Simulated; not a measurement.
How a calculation on BeS (P6_3/mmc, 4 atoms in the cell) responds to its settings

```
BeS
1.0
    3.36625     0.00000     0.00000
   -1.68312     2.91526     0.00000
    0.00000     0.00000     4.69173
Be S
2 2
Cartesian
  0.00000   0.00000   0.00000
  0.00000   0.00000   2.34586
  0.00000   1.94350   1.17293
  1.68313   0.97175   3.51879
```

Base run A: PBEsol, default PAW files made with PBE, self-consistent single point.

Its settings: kpoints.mp_grid.grid = 9 9 6; hamiltonian.xc = pbesol; hamiltonian.pseudopotentials = {kind: paw} (the program's default PAW files); scf.occupations.method = methfessel_paxton; scf.occupations.width = 0.272 eV.

The starting cell was generated: these elements placed on a structure prototype, without a prior relaxation; it need not be a known phase or ordering of this composition. Its lattice was rescaled by a random factor within 2.5 % of one. In the base run, with a pressure of about 6 GPa the cell is away from its equilibrium volume at this level. The program's pressure includes its estimate of the finite-basis (Pulay) stress. A gap is left out here, as mesh or smearing make it unsure.

ΔF is the free energy per atom less that of run A. 

```csv
run,change,ΔF (meV/atom),pressure (GPa),iterations
A,base,0.00,6.18,5
B,scf.algorithm: default → direct_min,0.00,6.18,6
C,scf.eigensolver.kind: default (the program chose band_cg) → davidson,0.00,6.18,5
D,basis.precision: default → f64,0.00,6.18,5
E,scf.self_checks: default → high,0.00,6.18,5
```

Runs B, C, D, E gave the same state as A (within 1 meV/atom).

Keys are those of the program.
